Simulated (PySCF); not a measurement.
Gas-phase reaction: InH₃ + O₂ → InH + 2 OH

Computed with PySCF and rigid-rotor harmonic-oscillator thermochemistry at 1 bar. † marks an energy on the PBE0/def2-TZVP geometry and frequencies. MP2 and CCSD(T) freeze the core. Open shells (unrestricted): O₂ (multiplicity 3), OH (multiplicity 2, electronic degeneracy 4); the rest are closed-shell singlets. Spin-orbit splitting is ignored; it lowers the true energy and changes the entropy of OH. In: scalar-relativistic def2 core potential, no spin-orbit coupling. InH₃, InH: computed as isolated molecules; such fragments, hydroxides, amides, oligomers or adducts are transient or little studied in the gas. MP2 isn't extrapolated to the basis-set limit; its ΔH°(298 K) is 135.3 kJ in def2-SVP and 99.7 kJ in def2-TZVPP. CCSD(T) isn't extrapolated to the basis-set limit; its ΔH°(298 K) is 96.6 kJ in def2-SVP and 78.8 kJ in def2-TZVPP. The harmonic model lacks anharmonicity and excited electronic states, which grow with temperature; levels with a mode under 35 cm⁻¹ are left out.

```
level               ΔE electronic, kJ  ΔH°(298 K), kJ  ΔS°(298 K), J/K  ΔG°(2500 K), kJ
------------------  -----------------  --------------  ---------------  ---------------
CCSD(T)/def2-SVP†                  91              97              142             -252
HF/def2-TZVP†                     -59             -53              142             -402
M06-2X/def2-TZVP†                  83              89              142             -260
MP2/def2-TZVPP†                    94             100              142             -249
PBE0/def2-QZVP†                    90              96              142             -253
ωB97X-V/def2-TZVP†                123             129              142             -220
```
ΔH° is lowest at HF/def2-TZVP† and highest at ωB97X-V/def2-TZVP†. No reference value is set beside these.
